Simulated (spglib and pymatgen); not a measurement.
Nd(FeGe)₂: one structure

```
CELL_PARAMETERS angstrom
     -2.00390     2.00390     5.46115
      2.00390    -2.00390     5.46115
      2.00390     2.00390    -5.46115
ATOMIC_POSITIONS crystal
  Nd 0.00000 0.00000 0.00000
  Fe 0.75000 0.25000 0.50000
  Fe 0.25000 0.75000 0.50000
  Ge 0.61788 0.61788 0.00000
  Ge 0.38212 0.38212 0.00000
```

### Question
Give it as an XYZ file.

### Answer

```xyz
5
Lattice="-2.0039 2.0039 5.4611 2.0039 -2.0039 5.4611 2.0039 2.0039 -5.4611" Properties=species:S:1:pos:R:3 pbc="T T T"
Nd     0.0000     0.0000     0.0000
Fe     0.0000     2.0039     2.7306
Fe     2.0039     0.0000     2.7306
Ge     0.0000     0.0000     6.7487
Ge     0.0000     0.0000     4.1736
```

The structure is the DFT-relaxed one (GGA, GGA+U or r2SCAN) of Materials Project entry mp-20785. Analysis: spglib and pymatgen, 0.01 Å.
